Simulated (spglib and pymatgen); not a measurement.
Space group P2₁/m (No. 11); a = 7.8564 Å, b = 7.8449 Å, c = 8.7163 Å, α = 90.00°, β = 91.91°, γ = 90.00°

```tsv
atom	site	symmetry	x	y	z
La	2e	m	0.7153	0.2500	0.2267
La	2e	m	0.2030	0.2500	0.2456
La	2e	m	0.2293	0.2500	0.8062
La	2e	m	0.2855	0.7500	0.2105
Cu	2a	-1	0.0000	0.0000	0.0000
Cu	2b	-1	0.5000	0.0000	0.0000
Sn	2c	-1	0.0000	0.0000	0.5000
Sn	2d	-1	0.5000	0.5000	0.5000
O	2e	m	0.5303	0.2500	0.0070
O	2e	m	0.4775	0.2500	0.4114
O	2e	m	0.0798	0.2500	0.5455
O	2e	m	0.0355	0.7500	0.0302
O	4f	1	0.2477	0.5417	0.4182
O	4f	1	0.4381	0.0542	0.7234
O	4f	1	0.2488	0.0356	0.0397
O	4f	1	0.9439	0.0574	0.2731
```

Problem. With the formal charges La +3, Cu +2, Sn +4, O -2, give the electrostatic site potentials and the Ewald energy per formula unit.

Solution. Ewald energy -326.27 eV per La2CuSnO6 (-31480 kJ/mol). Potentials: La (2e at 0.715, 0.250, 0.227) -28.15 V, La (2e at 0.203, 0.250, 0.246) -28.06 V, La (2e at 0.229, 0.250, 0.806) -29.27 V, La (2e at 0.285, 0.750, 0.210) -28.82 V, Cu (2a) -28.06 V, Cu (2b) -27.70 V, Sn (2c) -40.78 V, Sn (2d) -40.92 V, O (2e at 0.530, 0.250, 0.007) 19.97 V, O (2e at 0.478, 0.250, 0.411) 24.48 V, O (2e at 0.080, 0.250, 0.546) 24.33 V, O (2e at 0.035, 0.750, 0.030) 19.13 V, O (4f at 0.248, 0.542, 0.418) 24.15 V, O (4f at 0.438, 0.054, 0.723) 21.68 V, O (4f at 0.249, 0.036, 0.040) 18.95 V, O (4f at 0.944, 0.057, 0.273) 22.21 V (zero of potential: the cell average). This is the point-charge term alone, without repulsion, polarisation or covalency.

Structure: Materials Project mp-14735, relaxed with DFT. By spglib and pymatgen, symprec 0.01 Å.
